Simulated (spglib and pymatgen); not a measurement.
Space group P4mm (No. 99); a = 4.428 Å, b = 4.428 Å, c = 10.439 Å, α = 90.00°, β = 90.00°, γ = 90.00°

```tsv
atom	site	symmetry	x	y	z
La	1a	4mm	0.0000	0.0000	0.9960
La	1b	4mm	0.5000	0.5000	0.4920
Ga	2c	2mm.	0.0000	0.5000	0.2505
Ga	2c	2mm.	0.0000	0.5000	0.7494
Ga	1a	4mm	0.0000	0.0000	0.6197
Ga	1a	4mm	0.0000	0.0000	0.3828
Ga	1b	4mm	0.5000	0.5000	0.8849
Au	1b	4mm	0.5000	0.5000	0.1248
```

### Question
Expand the sites to the full conventional cell.

### Answer
10 atoms, in fractional coordinates:

```csv
atom,x,y,z
La,0.0000,0.0000,0.9960
La,0.5000,0.5000,0.4920
Ga,0.0000,0.5000,0.2505
Ga,0.5000,0.0000,0.2505
Ga,0.0000,0.5000,0.7494
Ga,0.5000,0.0000,0.7494
Ga,0.0000,0.0000,0.6197
Ga,0.0000,0.0000,0.3828
Ga,0.5000,0.5000,0.8849
Au,0.5000,0.5000,0.1248
```

Coordinates from mp-1223761 of the Materials Project (computed, not measured). (spglib and pymatgen; tolerance 0.01 Å.)
